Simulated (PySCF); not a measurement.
Gas-phase reaction: 2 Al(CH3)3 + 3 C4H10 (isobutane) = 2 Al + 6 C3H8

Energies from PySCF, thermal terms from the rigid-rotor harmonic-oscillator model, ideal gas at 1 bar. † marks an energy on the PBE0/def2-TZVP geometry and frequencies; other levels use their own. MP2 freezes the core. 6-31G* has spherical d functions here. Open shells (unrestricted): Al (multiplicity 2, electronic degeneracy 6); the rest are closed-shell singlets. Spin-orbit splitting is ignored; it lowers the true energy and changes the entropy of Al. B3LYP is the form with VWN-RPA correlation. Methyl groups turn as free rotors in Al(CH3)3. MP2 isn't extrapolated to the basis-set limit; its ΔH°(298 K) is 511.9 kJ in def2-SVP and 577.4 kJ in def2-TZVPP. The harmonic model lacks anharmonicity and excited electronic states, which grow with temperature; levels with a mode under 35 cm⁻¹ are left out. Internal rotation in C4H10 (isobutane), C3H8 is treated as a harmonic vibration of one conformer, which makes the entropy rough.

ΔH° and ΔS° at 298 K: B3LYP/6-31G* 441 kJ, 367 J/K; HF/def2-TZVP† 372 kJ, 365 J/K; MP2/def2-SVP† 512 kJ, 365 J/K; MP2/def2-TZVPP† 577 kJ, 365 J/K; PBE0/def2-TZVP 525 kJ, 365 J/K.

### Question
With the heat capacities included, give log10 K (1 bar) at 800, 1000, 1200, 1400, 1600 K from B3LYP/6-31G*, HF/def2-TZVP†, MP2/def2-SVP†, MP2/def2-TZVPP†, PBE0/def2-TZVP.

### Answer
| T (K) | B3LYP/6-31G* | HF/def2-TZVP† | MP2/def2-SVP† | MP2/def2-TZVPP† | PBE0/def2-TZVP |
|---|---|---|---|---|---|
| 800 | -10.3 | -6.0 | -15.1 | -19.3 | -15.9 |
| 1000 | -4.8 | -1.4 | -8.6 | -12.1 | -9.3 |
| 1200 | -1.1 | 1.7 | -4.4 | -7.2 | -5.0 |
| 1400 | 1.5 | 3.8 | -1.4 | -3.8 | -1.9 |
| 1600 | 3.4 | 5.5 | 0.9 | -1.2 | 0.5 |
